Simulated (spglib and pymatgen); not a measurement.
# Ba₂CdMoO₆ structure problem

```cif
data_Ba8Cd4Mo4O24
_chemical_formula_sum 'Ba8 Cd4 Mo4 O24'
_space_group_name_H-M_alt 'Fm-3m'
_space_group_IT_number 225
_space_group_name_Hall '-F 4 2 3'
_cell_length_a 8.47485
_cell_length_b 8.47485
_cell_length_c 8.47485
_cell_angle_alpha 90.000
_cell_angle_beta 90.000
_cell_angle_gamma 90.000
loop_
_atom_site_label
_atom_site_type_symbol
_atom_site_symmetry_multiplicity
_atom_site_Wyckoff_symbol
_atom_site_fract_x
_atom_site_fract_y
_atom_site_fract_z
_atom_site_occupancy
Ba1 Ba 8 c 0.25000 0.25000 0.25000 1
Cd1 Cd 4 b 0.50000 0.50000 0.50000 1
Mo1 Mo 4 a 0.00000 0.00000 0.00000 1
O1 O 24 e 0.00000 0.00000 0.23005 1
```

### Question
List the strongest reflections for Mo Kα radiation (λ = 0.71073 Å).

### Answer
Simulated powder pattern, Mo Kα, λ = 0.71073 Å (kinematic, ideal powder, no thermal factors, no anomalous dispersion; the 30 strongest lines at most, above 1 %, up to 2θ = 45°):

```json
[
 {"2θ (°)": "13.62", "I/Imax (%)": "100", "hkl": "(220)"},
 {"2θ (°)": "16.70", "I/Imax (%)": "4.3", "hkl": "(222)"},
 {"2θ (°)": "19.31", "I/Imax (%)": "32", "hkl": "(400)"},
 {"2θ (°)": "23.71", "I/Imax (%)": "45", "hkl": "(422)"},
 {"2θ (°)": "27.44", "I/Imax (%)": "22", "hkl": "(440)"},
 {"2θ (°)": "30.76", "I/Imax (%)": "22", "hkl": "(620)"},
 {"2θ (°)": "32.30", "I/Imax (%)": "1.3", "hkl": "(622)"},
 {"2θ (°)": "33.78", "I/Imax (%)": "7.3", "hkl": "(444)"},
 {"2θ (°)": "36.58", "I/Imax (%)": "25", "hkl": "(642)"},
 {"2θ (°)": "39.20", "I/Imax (%)": "3.3", "hkl": "(800)"},
 {"2θ (°)": "41.69", "I/Imax (%)": "12", "hkl": "(822)+(660)"},
 {"2θ (°)": "44.05", "I/Imax (%)": "8.7", "hkl": "(840)"}
]
```

Coordinates from mp-1207118 of the Materials Project (computed, not measured). By spglib and pymatgen, symprec 0.01 Å.
